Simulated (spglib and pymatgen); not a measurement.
## Nb3Sb2Te5: a form to analyse

Space group I-43m (No. 217); a = 9.908 Å, b = 9.908 Å, c = 9.908 Å, α = 90.00°, β = 90.00°, γ = 90.00°

| atom | site | symmetry | x | y | z |
|---|---|---|---|---|---|
| Nb | 12e | 2.mm | 0.0000 | 0.0000 | 0.3427 |
| Sb | 8c | .3m | 0.1666 | 0.1666 | 0.1666 |
| Te | 8c | .3m | 0.3374 | 0.3374 | 0.3374 |
| Te | 12d | -4.. | 0.0000 | 0.2500 | 0.5000 |

Question: Compute the powder pattern for Mo Kα radiation (λ = 0.71073 Å).

Answer: Simulated powder pattern, Mo Kα, λ = 0.71073 Å (kinematic, ideal powder, no thermal factors, no anomalous dispersion; the 30 strongest lines at most, above 1 %, up to 2θ = 45°):

```json
[
 {"2θ (°)": "10.08", "d (Å)": "4.045", "I/Imax (%)": "7.7", "hkl": "(211)"},
 {"2θ (°)": "13.03", "d (Å)": "3.133", "I/Imax (%)": "35", "hkl": "(310)"},
 {"2θ (°)": "14.27", "d (Å)": "2.860", "I/Imax (%)": "48", "hkl": "(222)"},
 {"2θ (°)": "15.43", "d (Å)": "2.648", "I/Imax (%)": "50", "hkl": "(321)"},
 {"2θ (°)": "16.50", "d (Å)": "2.477", "I/Imax (%)": "4.5", "hkl": "(400)"},
 {"2θ (°)": "17.51", "d (Å)": "2.335", "I/Imax (%)": "100", "hkl": "(330)+(411)"},
 {"2θ (°)": "18.46", "d (Å)": "2.215", "I/Imax (%)": "15", "hkl": "(420)"},
 {"2θ (°)": "20.24", "d (Å)": "2.022", "I/Imax (%)": "21", "hkl": "(422)"},
 {"2θ (°)": "23.41", "d (Å)": "1.751", "I/Imax (%)": "15", "hkl": "(440)"},
 {"2θ (°)": "24.14", "d (Å)": "1.699", "I/Imax (%)": "12", "hkl": "(433)+(530)"},
 {"2θ (°)": "24.86", "d (Å)": "1.651", "I/Imax (%)": "23", "hkl": "(600)+(442)"},
 {"2θ (°)": "25.55", "d (Å)": "1.607", "I/Imax (%)": "19", "hkl": "(532)+(611)"},
 {"2θ (°)": "26.22", "d (Å)": "1.567", "I/Imax (%)": "4.1", "hkl": "(620)"},
 {"2θ (°)": "26.88", "d (Å)": "1.529", "I/Imax (%)": "18", "hkl": "(541)"},
 {"2θ (°)": "27.53", "d (Å)": "1.494", "I/Imax (%)": "4.9", "hkl": "(622)"},
 {"2θ (°)": "30.56", "d (Å)": "1.348", "I/Imax (%)": "47", "hkl": "(633)+(721)"},
 {"2θ (°)": "31.71", "d (Å)": "1.301", "I/Imax (%)": "4.4", "hkl": "(730)"},
 {"2θ (°)": "32.81", "d (Å)": "1.258", "I/Imax (%)": "11", "hkl": "(651)+(732)"},
 {"2θ (°)": "33.88", "d (Å)": "1.220", "I/Imax (%)": "20", "hkl": "(741)+(811)"},
 {"2θ (°)": "34.41", "d (Å)": "1.201", "I/Imax (%)": "5.0", "hkl": "(820)+(644)"},
 {"2θ (°)": "35.44", "d (Å)": "1.168", "I/Imax (%)": "9.5", "hkl": "(660)+(822)"},
 {"2θ (°)": "36.44", "d (Å)": "1.136", "I/Imax (%)": "7.0", "hkl": "(662)"},
 {"2θ (°)": "37.42", "d (Å)": "1.108", "I/Imax (%)": "7.6", "hkl": "(840)"},
 {"2θ (°)": "37.91", "d (Å)": "1.094", "I/Imax (%)": "2.3", "hkl": "(910)+(833)"},
 {"2θ (°)": "38.86", "d (Å)": "1.068", "I/Imax (%)": "7.6", "hkl": "(921)+(761)"},
 {"2θ (°)": "39.32", "d (Å)": "1.056", "I/Imax (%)": "1.9", "hkl": "(664)"},
 {"2θ (°)": "39.79", "d (Å)": "1.044", "I/Imax (%)": "19", "hkl": "(930)+(754)"},
 {"2θ (°)": "43.34", "d (Å)": "0.962", "I/Imax (%)": "3.3", "hkl": "(943)+(950)"},
 {"2θ (°)": "43.77", "d (Å)": "0.953", "I/Imax (%)": "7.1", "hkl": "(10 2 2)+(666)"},
 {"2θ (°)": "44.20", "d (Å)": "0.945", "I/Imax (%)": "5.9", "hkl": "(952)+(765)"}
]
```

The structure is the DFT-relaxed one (GGA, GGA+U or r2SCAN) of Materials Project entry mp-569571. (spglib and pymatgen; tolerance 0.01 Å.)
